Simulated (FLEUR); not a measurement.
FLEUR MaX-8.1 runs on several systems. Levels: (1) DFT, PBE, all-electron FLAPW, scalar-relativistic valence; (2) DFT, PBE, spin-polarised, all-electron FLAPW, scalar-relativistic valence. Common settings: task = ground state, itmax = 100, minDistance = 0.0001 me/bohr^3, imix = Anderson (default), alpha = 0.05 (default), maxIterBroyd = 15 (default), precondParam = 0 (default).

One run each, counts alone.

| no. | system | kind | level | k_mesh | jspins | fermiSmearingEnergy | cell edges (Å) | k-points after symmetry | basis functions | bands | layout | iterations |
|---|---|---|---|---|---|---|---|---|---|---|---|---|
| 1 | a generated cell (prototype structure at a guessed volume, not a measured phase) of NaTi (space group P1 as run), 2 atoms | metal, bulk | (1) | 4×4×4 | 1 | 0.004 Hartree | 3.7×3.7×3.7 | 36 | 284 | 17 | 4 ranks | 15 |
| 2 | a generated cell (prototype structure at a guessed volume, not a measured phase) of FeMo (space group P1 as run), 2 atoms, spin-polarised from a ferromagnetic start | metal, bulk, spin-polarised | (2) | 8×8×6 | 2 | 0.004 Hartree | 2.7×2.7×3.6 | 196 | 124 | 24 | 4 ranks | 41 |
| 3 | a generated cell (prototype structure at a guessed volume, not a measured phase) of NaCoCl3 (space group Pm-3m) (NaCoCl3), 5 atoms, spin-polarised from a ferromagnetic start | compound, bulk, spin-polarised | (2) | 3×3×3 | 2 | 0.004 Hartree | 4.7×4.7×4.7 | 4 | 650 | 35 | 4 ranks | 50 |
| 4 | a generated cell (prototype structure at a guessed volume, not a measured phase) of Nb3Sb (space group Fm-3m), 4 atoms | compound, bulk | (1) | 7×7×7 | 1 | 0.001 Hartree | 5.0×5.0×5.0 | 20 | 477 | 42 | 4 ranks | 19 |
| 5 | a generated cell (prototype structure at a guessed volume, not a measured phase) of Cd3Mo (space group Pm-3m), 4 atoms | metal, bulk | (1) | 7×7×7 | 1 | 0.004 Hartree | 4.2×4.2×4.2 | 20 | 437 | 52 | 4 ranks | 15 |
| 6 | a generated cell (prototype structure at a guessed volume, not a measured phase) of Pd2Ru (space group I4/mmm), 3 atoms | metal, bulk | (1) | 7×7×7 | 1 | 0.004 Hartree | 4.6×4.6×4.6 | 40 | 352 | 36 | 4 ranks | 18 |
| 7 | a generated cell (prototype structure at a guessed volume, not a measured phase) of HfNb (space group Pm-3m), 2 atoms | metal, bulk | (1) | 7×7×7 | 1 | 0.004 Hartree | 3.5×3.5×3.5 | 20 | 251 | 30 | 4 ranks | 16 |

Changes, each made alone in every run:
A. imix: Anderson (default) → aPulay
B. maxIterBroyd: 15 (default) → 6

### Question
For which of these systems does each change cut the iterations by over a quarter (and by three or more), and for which does it raise them so?

### Answer
- A helps for no system and costs for 1, 2, 4, 5, 6, 7; not converged: 3. Ratios by kind (metal, bulk: 1.3 to 2.0).
- B helps for no system and costs for 2, 5, 7; within the bar: 1, 4, 6; not converged: 3. Ratios by kind (metal, bulk: 1.1 to 1.3).

```csv
no.,before,A (ratio),B (ratio)
1,15,20 (1.3),16 (1.1)
2,41,60 (1.5),56 (1.4)
3,50,not converged,not converged
4,19,26 (1.4),23 (1.2)
5,15,30 (2.0),20 (1.3)
6,18,24 (1.3),21 (1.2)
7,16,24 (1.5),21 (1.3)
```

Pairs with a ratio agree in their result (bars such as 1.0 meV/atom in energy, 0.020 μB/atom in magnetization size).
